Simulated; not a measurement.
Job for the program: U-CCSD(T)/cc-pV(T+d)Z on H4Si2 (SMILES [SiH2]=[SiH2]), a point of a bond scan (R = 6.908 Å). Files ending in .json are basis or fitting sets from the Basis Set Exchange.

Input for the program:
```yaml
crystal:
  periodic: [false, false, false]
  atoms:
    - {symbol: Si, position_ang: [-1.06324955, -0.03368643, 0.18321606]}
    - {symbol: Si, position_ang: [5.74154757, 0.18190672, -0.98936672]}
    - {symbol: H, position_ang: [-1.87855913, 1.17243647, -0.07377181]}
    - {symbol: H, position_ang: [-1.80226870, -1.28606454, -0.08306329]}
    - {symbol: H, position_ang: [6.55685715, -1.02421618, -0.73237885]}
    - {symbol: H, position_ang: [6.48056672, 1.43428483, -0.72308737]}
basis:
  gaussian:
    orbitals: cc-pV_T+d_Z.json
correlation: {method: ccsd_t, electrons: outside_noble_gas}
scf: {omitted_lower_state_checks: [cluster_reference]}
magnetization: {spin_polarized: true, initial_magnetization: 0}
```

Q: What total energy does the run end on?

A: -580.3226 hartree (reference determinant -580.0658, T1 diagnostic 0.122). Its determinant has ⟨S²⟩ = 1.27, a mixture of spin states.

Q: How many basis functions does it have, and what does it roughly cost on one machine?

A: 134 functions; roughly 30 core-seconds.
